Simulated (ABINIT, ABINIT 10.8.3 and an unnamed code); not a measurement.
# Excitons of KHgF3 (Cmmm): kernels and approximations

Wanted: excitons and ε₂ of KHgF3 (Cmmm), with cost.

Method: PBE and many-body steps on it, plane waves, in ABINIT 10.8.3 and the unnamed code.

Most raw output is cut from this account.

## (1) The structure

It takes space group Cmmm (No. 65, orthorhombic). Conventional cell: a = 6.200 Å, b = 6.280 Å, c = 4.405 Å, α = 90.00°, β = 90.00°, γ = 90.00°. Nearest to K lie 12 F at 3.10 to 3.14 Å. Nearest to Hg lie 6 F at 2.20 to 2.21 Å. Nearest to F lie 2 Hg at 2.20 Å and 4 K at 3.10 to 3.14 Å. F has 2 Hg at 2.21 Å and 4 K at 3.12 Å nearest. Farther neighbours and most contacts between anions are not listed.

Structure file:

```cif
data_structure
_symmetry_space_group_name_H-M 'P 1'
_symmetry_Int_Tables_number 1
_cell_length_a 4.4124
_cell_length_b 4.4124
_cell_length_c 4.4050
_cell_angle_alpha 90.000
_cell_angle_beta 90.000
_cell_angle_gamma 90.735
_cell_volume 85.76
loop_
_atom_site_label
_atom_site_type_symbol
_atom_site_fract_x
_atom_site_fract_y
_atom_site_fract_z
_atom_site_occupancy
K1 K 0.00000 0.00000 0.50000 1
Hg2 Hg 0.50000 0.50000 0.00000 1
F3 F 0.50000 0.50000 0.50000 1
F4 F 0.50000 0.00000 0.00000 1
F5 F 0.00000 0.50000 0.00000 1
```

The cell and positions come from the Crystallography Open Database and are kept as given unless a step says otherwise. Spin-orbit coupling is left out unless a step names it.

## (2) Empty states on the mesh, 2×2×2 mesh, 73 bands

This step: ABINIT 10.8.3; DFT, PBE, plane waves, norm-conserving pseudopotentials.

The sums over transitions need many empty states on a uniform mesh; this step solves for them.

File run.abi:

```
acell 3*1.0 Angstrom
rprim 
  3.100000000000 -3.140000000000 0.000000000000
  3.100000000000 3.140000000000 0.000000000000
  0.000000000000 0.000000000000 4.405000000000
ntypat 3
znucl 19 80 9
natom 5
typat 1 2 3 3 3
xred 
  0.000000000000 0.000000000000 0.500000000000
  0.500000000000 0.500000000000 0.000000000000
  0.500000000000 0.500000000000 0.500000000000
  0.500000000000 0.000000000000 0.000000000000
  0.000000000000 0.500000000000 0.000000000000
pp_dirpath "pseudos"
pseudos "K.upf, Hg.upf, F.upf"
ecut 36
ngkpt 2 2 2
nshiftk 1
shiftk 0 0 0
kptopt 1
chksymbreak 0
iscf -2
irdden 1
istwfk *1
nband 73
nbdbuf 6
tolwfr 1e-09
nstep 60
prtvol 0
indata_prefix "in"
outdata_prefix "out"
tmpdata_prefix "tmp"
```

Started as:

```bash
$ OMP_NUM_THREADS=1 mpirun -n 4 abinit run.abi > log
```

Numbers from this step:

```
gap                                                           : 0.4645 eV
k of the valence top                                          : 0.5, 0.5, 0.5
k of the conduction bottom                                    : 0, 0, 0
least direct gap                                              : 3.633 eV
k points computed                                             : 6
lowest point of the top converged band, above the valence top : 32.08 eV
```

On this mesh the gap is 0.464 eV.

The density comes from a self-consistent run that is not shown.

## (3) Screening, 2×2×2 mesh, 67 bands, screening to 98 eV

The RPA dielectric matrix is built and inverted for each q.

This step: RPA screening on PBE, plane waves, norm-conserving pseudopotentials.

run.abi, as its differences from that of step 2:

```diff
@@ -23,10 +23,11 @@
 chksymbreak 0
-iscf -2
-irdden 1
 istwfk *1
-nband 73
-nbdbuf 6
-tolwfr 1e-09
-nstep 60
-prtvol 0
+occopt 1
+irdwfk 1
+optdriver 3
+nband 67
+ecuteps 3.6
+inclvkb 2
+awtr 1
+symchi 1
 indata_prefix "in"
```

Numbers from this step:

```yaml
eps_infinity_with_local_fields_on_this_mesh_along_the_program_s_q_direction: 2.578
the_same_without_local_fields: 2.727
plasma_frequency: 28.35 eV
plane_waves_in_the_screening_matrix: 179
```

Local fields lower ε∞ by 5 %. On a Γ-centred mesh this coarse the value itself is usually too large, while a short band sum pulls it down.

## (4) Self-energy, 2×2×2 mesh, 67 bands, screening to 98 eV

The self-energy is evaluated for the states that the input lists, and the levels follow from it, in one-shot runs by the linearised quasiparticle equation.

This step: G0W0 on PBE, plane waves, norm-conserving pseudopotentials.

run.abi, as its differences from that of step 3:

```diff
@@ -26,8 +26,17 @@
 irdwfk 1
-optdriver 3
+optdriver 4
 nband 67
+gwcalctyp 0
+ecutsigx 36
+symsigma 1
+nkptgw 2
+kptgw 
+  0.5000000000 0.5000000000 0.5000000000
+  0.0000000000 0.0000000000 0.0000000000
+bdgw 
+  24 27
+  24 27
 ecuteps 3.6
-inclvkb 2
-awtr 1
-symchi 1
+irdscr 1
+ppmodel 1
 indata_prefix "in"
```

This step gave:

* G0W0 gap on the points computed: 2.255 eV
* starting gap on the mesh: 0.4645 eV
* k of the valence top: 0.5, 0.5, 0.5
* k of the conduction bottom: 0, 0, 0
* least direct G0W0 gap on the computed points: 6.193 eV

The gap on the mesh goes from 0.46 eV to 2.26 eV, a correction of +1.79 eV.

The gap opens by 1.791 eV; the next steps shift the empty bands rigidly by 1.791 eV. The least direct G0W0 gap is 6.193 eV, so this shift leaves the direct transitions −0.77 eV off.

## (5) Excitons

Light makes an electron and a hole together. The Bethe-Salpeter equation adds their screened attraction and their exchange, in a window of bands around the gap.

This step: Bethe-Salpeter equation on PBE with a scissors shift, plane waves, norm-conserving pseudopotentials.

run.abi, as its differences from that of step 4:

```diff
@@ -26,17 +26,17 @@
 irdwfk 1
-optdriver 4
-nband 67
-gwcalctyp 0
-ecutsigx 36
-symsigma 1
-nkptgw 2
-kptgw 
-  0.5000000000 0.5000000000 0.5000000000
-  0.0000000000 0.0000000000 0.0000000000
-bdgw 
-  24 27
-  24 27
+optdriver 99
+bs_calctype 1
+mbpt_sciss 1.791 eV
+bs_loband 12
+nband 27
+bs_exchange_term 1
+bs_coulomb_term 11
+bs_coupling 0
+bs_algorithm 1
+bs_freq_mesh 0 11 0.1 eV
+zcut 0.15 eV
 ecuteps 3.6
+ecutwfn 18
+inclvkb 2
 irdscr 1
-ppmodel 1
 indata_prefix "in"
```

This step gave:

* direct gap of the transition levels: 5.424 eV
* transitions in the window: 224
* first strong exciton (over a fiftieth of the strongest listed): 3.749 eV
* lowest state: 3.749 eV
* binding of the lowest state below the direct gap: 1.674 eV
* Coulomb term of one mesh cell: 1.799 eV

The binding is 0.93 times the screened Coulomb term of one mesh cell (1.80 eV), so it is not shown settled.

The lowest state lies at 3.749 eV, 1.674 eV under the direct gap.

Lines within 3 meV are set at the lowest of them, and the highest group, which the list may cut short, is left out. Exciton lines, with heights relative to the strongest:

```csv
position (eV),lines merged,"oscillator strength, relative"
3.749,1,80
3.773,1,100
3.787,1,99
3.793,1,0.0
3.807,1,24
3.816,1,4.1
4.542,2,0.0
4.841,1,0.0
5.117,1,0.0
5.122,1,0.0
5.183,2,0.1
5.187,1,0.1
5.415,1,50
```

The ε₂ has structure finer than the step of the table below, so its rows give means over 0.25 eV, whole bins alone (the curve runs from 0 to 10.9 eV). Peaks (eV: height): BSE 3.800: 4.74, 5.400: 2.32, 6.500: 1.58, 8.200: 1.18; no electron-hole interaction 5.400: 3.73, 7.100: 1.95, 8.300: 1.54, 9.100: 1.27, 9.800: 1.57; Kohn-Sham, no shift 3.700: 3.78, 5.300: 1.95, 6.500: 1.54, 7.300: 1.30, 8.000: 1.55, 9.200: 1.00.

Mean over the three Cartesian directions of q; broadening 0.15 eV; transition window only. Limits: finite bands, cutoff and mesh; d shell near the gap, gap tends to lie low; no spin-orbit coupling; coarse k mesh; exciton not shown settled in the k mesh. The ε₂ by photon energy; means over each step:

```csv
photon energy (eV),BSE,no electron-hole interaction,"Kohn-Sham, no shift"
0.25,0.00271,8.9e-4,0.00256
0.50,0.00556,0.00178,0.00527
0.75,0.00868,0.00273,0.00822
1.00,0.0122,0.00375,0.0116
1.25,0.0165,0.00483,0.0157
1.50,0.0218,0.00604,0.0209
1.75,0.0287,0.0074,0.0277
2.00,0.0383,0.00897,0.0374
2.25,0.0524,0.0108,0.0520
2.50,0.0748,0.0130,0.0764
2.75,0.114,0.0157,0.122
3.00,0.197,0.0192,0.228
3.25,0.418,0.0237,0.573
3.50,1.39,0.0299,2.19
3.75,3.80,0.0387,2.80
4.00,1.84,0.0520,0.813
4.25,0.538,0.0739,0.315
4.50,0.286,0.115,0.213
4.75,0.249,0.204,0.237
5.00,0.384,0.483,0.520
5.25,1.18,1.80,1.48
5.50,1.80,3.08,0.913
5.75,0.624,1.00,0.341
6.00,0.353,0.356,0.346
6.25,0.591,0.221,0.844
6.50,1.38,0.226,1.35
6.75,0.975,0.430,0.683
7.00,0.474,1.34,0.582
7.25,0.722,1.11,1.11
7.50,0.550,0.380,0.618
7.75,0.360,0.320,0.601
8.00,0.756,0.721,1.31
8.25,0.991,1.36,0.787
8.50,0.405,0.796,0.304
8.75,0.227,0.527,0.304
9.00,0.317,1.07,0.612
9.25,0.526,0.713,0.773
9.50,0.437,0.540,0.388
9.75,0.316,1.23,0.501
10.00,0.483,0.932,0.524
10.25,0.414,0.334,0.319
10.50,0.226,0.289,0.211
10.75,0.203,0.533,0.421
```

## (6) Triplet (no exchange term)

run.abi, as its differences from that of step 5:

```diff
@@ -29,5 +29,5 @@
 mbpt_sciss 1.791 eV
-bs_loband 12
+bs_loband 18
 nband 27
-bs_exchange_term 1
+bs_exchange_term 0
 bs_coulomb_term 11
@@ -35,3 +35,3 @@
 bs_algorithm 1
-bs_freq_mesh 0 11 0.1 eV
+bs_freq_mesh 0 9 0.05 eV
 zcut 0.15 eV
```

The lowest triplet lies at 3.722 eV; without spin-orbit coupling triplets are dark, so no spectrum is read.

## (7) Beyond Tamm-Dancoff

run.abi, as its differences from that of step 6:

```diff
@@ -31,5 +31,5 @@
 nband 27
-bs_exchange_term 0
+bs_exchange_term 1
 bs_coulomb_term 11
-bs_coupling 0
+bs_coupling 1
 bs_algorithm 1
```

This step gave:

| Item | Value |
| --- | --- |
| direct gap of the transition levels | 5.424 eV |
| transitions in the window | 128 |
| lowest state | 3.75 eV |
| binding of the lowest state below the direct gap | 1.674 eV |
| Coulomb term of one mesh cell | 1.799 eV |

The binding is 0.93 times the screened Coulomb term of one mesh cell (1.80 eV), so it is not shown settled.

The lowest state lies at 3.750 eV, 1.674 eV under the direct gap.

The ε₂ has structure finer than the step of the table below, so its rows give means over 0.25 eV, whole bins alone (the curve runs from 0 to 9 eV). Peaks (eV: height): BSE 3.800: 4.47, 6.550: 1.51; no electron-hole interaction 5.450: 4.07, 8.300: 1.50; Kohn-Sham, no shift 3.650: 4.06, 6.500: 1.50, 7.250: 1.31.

Mean over the three Cartesian directions of q; broadening 0.15 eV; transition window only. Limits: finite bands, cutoff and mesh; d shell near the gap, gap tends to lie low; no spin-orbit coupling; coarse k mesh; exciton not shown settled in the k mesh. ε₂ against photon energy; means over each step:

```
photon energy (eV)      BSE  no electron-hole interaction  Kohn-Sham, no shift
              0.25  0.00218                        7.1e-4              0.00218
              0.50  0.00447                       0.00145              0.00449
              0.75  0.00701                       0.00221              0.00703
              1.00  0.00990                       0.00303              0.01000
              1.25   0.0134                       0.00394               0.0136
              1.50   0.0179                       0.00494               0.0182
              1.75   0.0238                       0.00605               0.0245
              2.00   0.0320                       0.00736               0.0334
              2.25   0.0443                       0.00894               0.0471
              2.50   0.0640                        0.0108               0.0702
              2.75   0.0992                        0.0132                0.114
              3.00    0.173                        0.0163                0.215
              3.25    0.369                        0.0204                0.543
              3.50     1.20                        0.0260                 2.17
              3.75     3.71                        0.0341                 2.86
              4.00     1.68                        0.0466                0.746
              4.25    0.465                        0.0674                0.270
              4.50    0.209                         0.106                0.143
              4.75    0.125                         0.193               0.0957
              5.00   0.0900                         0.455               0.0763
              5.25   0.0768                          1.73               0.0722
              5.50   0.0783                          3.19               0.0823
              5.75   0.0990                         0.933                0.118
              6.00    0.168                         0.310                0.240
              6.25    0.465                         0.157                0.781
              6.50     1.32                         0.102                 1.34
              6.75    0.891                        0.0792                0.621
              7.00    0.400                        0.0729                0.514
              7.25    0.669                        0.0803                 1.09
              7.50    0.493                         0.110                0.484
              7.75    0.217                         0.207                0.241
              8.00    0.321                         0.647                0.430
              8.25    0.427                          1.35                0.391
              8.50    0.188                         0.739                0.159
              8.75    0.142                         0.467                0.184
```

## (8) Dielectric constant by perturbation theory

This step: unnamed code; DFT, PBE, linear response to an electric field, plane waves, PAW.

ε∞ sets how strongly the crystal screens. Perturbation theory gives it with local fields and without a sum over empty bands.

File input.yaml:

```yaml
crystal:
  lattice:
    - [3.1, -3.14, 0.0]
    - [3.1, 3.14, 0.0]
    - [0.0, 0.0, 4.405]
  atoms:
    - { symbol: K, position: [0.0, 0.0, 0.5] }
    - { symbol: Hg, position: [0.5, 0.5, 0.0] }
    - { symbol: F, position: [0.5, 0.5, 0.5] }
    - { symbol: F, position: [0.5, 0.0, 0.0] }
    - { symbol: F, position: [0.0, 0.5, 0.0] }
kpoints:
  mp_grid: { grid: [6, 6, 6] }
hamiltonian:
  xc: pbe
scf:
  occupations: { method: fixed }
dielectric: {}
```

Started as:

```bash
$ dft run input.yaml --threads 4 --pin off --max-ram 5529MiB --backend cpu --events-out ev --progress --plain --runs-dir out
```

Elapsed: 49 s, on 4 threads; peak memory 1.4 GiB.

The field response gives a mean ε∞ of 2.96, which the model screening below takes as its input.

## (9) Model screening

This step: ABINIT 10.8.3; Bethe-Salpeter equation on PBE with a scissors shift, plane waves, norm-conserving pseudopotentials.

run.abi, as its differences from that of step 7:

```diff
@@ -29,9 +29,9 @@
 mbpt_sciss 1.791 eV
-bs_loband 18
+bs_loband 12
 nband 27
 bs_exchange_term 1
-bs_coulomb_term 11
-bs_coupling 1
-bs_algorithm 1
-bs_freq_mesh 0 9 0.05 eV
+bs_coulomb_term 21
+bs_coupling 0
+bs_algorithm 2
+bs_freq_mesh 0 11 0.1 eV
 zcut 0.15 eV
@@ -40,3 +40,6 @@
 inclvkb 2
-irdscr 1
+mdf_epsinf 2.96
+irdden 1
+bs_haydock_niter 300
+bs_haydock_tol -0.02 0
 indata_prefix "in"
```

Started as:

```bash
$ OMP_NUM_THREADS=1 mpirun -n 4 abinit run.abi > log
```

Numbers from this step:

| Property | Result |
| --- | --- |
| direct gap of the transition levels | 5.424 eV |
| transitions in the window | 224 |
| Coulomb term of one mesh cell | 1.569 eV |

The ε₂ has structure finer than the step of the table below, so its rows give means over 0.25 eV, whole bins alone (the curve runs from 0 to 10.9 eV). Peaks (eV: height): BSE 4.000: 4.88, 5.700: 2.31, 6.700: 1.49, 8.400: 1.14; no electron-hole interaction 5.400: 3.73, 7.100: 1.95, 8.300: 1.54, 9.100: 1.27, 9.800: 1.57; Kohn-Sham, no shift 3.700: 3.78, 5.300: 1.95, 6.500: 1.54, 7.300: 1.30, 8.000: 1.55, 9.200: 1.00.

Mean over the three Cartesian directions of q; broadening 0.15 eV; transition window only. Limits: finite bands, cutoff and mesh; d shell near the gap, gap tends to lie low; no spin-orbit coupling; coarse k mesh; exciton not shown settled in the k mesh. Table of ε₂ by photon energy; means over each step:

```csv
photon energy (eV),BSE,no electron-hole interaction,"Kohn-Sham, no shift"
0.25,0.00238,8.9e-4,0.00256
0.50,0.00483,0.00178,0.00527
0.75,0.00748,0.00273,0.00822
1.00,0.0105,0.00375,0.0116
1.25,0.0140,0.00483,0.0157
1.50,0.0183,0.00604,0.0209
1.75,0.0237,0.0074,0.0277
2.00,0.0309,0.00897,0.0374
2.25,0.0411,0.0108,0.0520
2.50,0.0562,0.0130,0.0764
2.75,0.0805,0.0157,0.122
3.00,0.125,0.0192,0.228
3.25,0.218,0.0237,0.573
3.50,0.491,0.0299,2.19
3.75,1.73,0.0387,2.80
4.00,3.87,0.0520,0.813
4.25,1.51,0.0739,0.315
4.50,0.483,0.115,0.213
4.75,0.275,0.204,0.237
5.00,0.259,0.483,0.520
5.25,0.436,1.80,1.48
5.50,1.41,3.08,0.913
5.75,1.73,1.00,0.341
6.00,0.569,0.356,0.346
6.25,0.363,0.221,0.844
6.50,0.716,0.226,1.35
6.75,1.37,0.430,0.683
7.00,0.818,1.34,0.582
7.25,0.472,1.11,1.11
7.50,0.702,0.380,0.618
7.75,0.437,0.320,0.601
8.00,0.363,0.721,1.31
8.25,0.809,1.36,0.787
8.50,0.904,0.796,0.304
8.75,0.344,0.527,0.304
9.00,0.233,1.07,0.612
9.25,0.329,0.713,0.773
9.50,0.525,0.540,0.388
9.75,0.390,1.23,0.501
10.00,0.346,0.932,0.524
10.25,0.504,0.334,0.319
10.50,0.403,0.289,0.211
10.75,0.211,0.533,0.421
```

## (10) Empty states on the mesh, 4×4×4 mesh, 42 bands

This step: DFT, PBE, plane waves, norm-conserving pseudopotentials.

run.abi, as its differences from that of step 9:

```diff
@@ -18,28 +18,15 @@
 ecut 36
-ngkpt 2 2 2
+ngkpt 4 4 4
 nshiftk 1
-shiftk 0 0 0
-kptopt 1
+shiftk 0.11 0.21 0.31
+kptopt 3
 chksymbreak 0
+iscf -2
+irdden 1
 istwfk *1
-occopt 1
-irdwfk 1
-optdriver 99
-bs_calctype 1
-mbpt_sciss 1.791 eV
-bs_loband 12
-nband 27
-bs_exchange_term 1
-bs_coulomb_term 21
-bs_coupling 0
-bs_algorithm 2
-bs_freq_mesh 0 11 0.1 eV
-zcut 0.15 eV
-ecuteps 3.6
-ecutwfn 18
-inclvkb 2
-mdf_epsinf 2.96
-irdden 1
-bs_haydock_niter 300
-bs_haydock_tol -0.02 0
+nband 42
+nbdbuf 4
+tolwfr 1e-09
+nstep 60
+prtvol 0
 indata_prefix "in"
```

This step gave:

```
gap                                                           : 0.7241 eV
k of the valence top                                          : -0.4725, -0.4475, -0.4225
k of the conduction bottom                                    : 0.0275, 0.0525, 0.0775
least direct gap                                              : 3.714 eV
k points computed                                             : 64
lowest point of the top converged band, above the valence top : 12.06 eV
```

On this mesh the gap is 0.724 eV.

(Part 1 of 2 ends here.)

[Paths, hosts, dates, memory and timing lines, banners, echoed tables and standing remarks are left out of the program output.]

[Logs are printed without paths, hosts, clocks, repeated set-up lines and the standing remarks that a program may print on its own settings, such as how far it seeks lower states.]

[Runs of the session that timed out or met a known fault of the program may be left out.]

[Hosts, paths, dates, database ids (printed as entryN), source tags and the programs' standing remarks are cut or masked in the printed files.]

[G0W0 gaps are taken among the corrected bands and points alone; a level outside them can change the order at an edge.]

[Where the unnamed code stands beside ABINIT at settings called matched, ABINIT's density can come from a denser mesh and the files from another edition; pairs whose starting gaps differed by over 0.03 eV were left out, so agreement reads better than it is.]
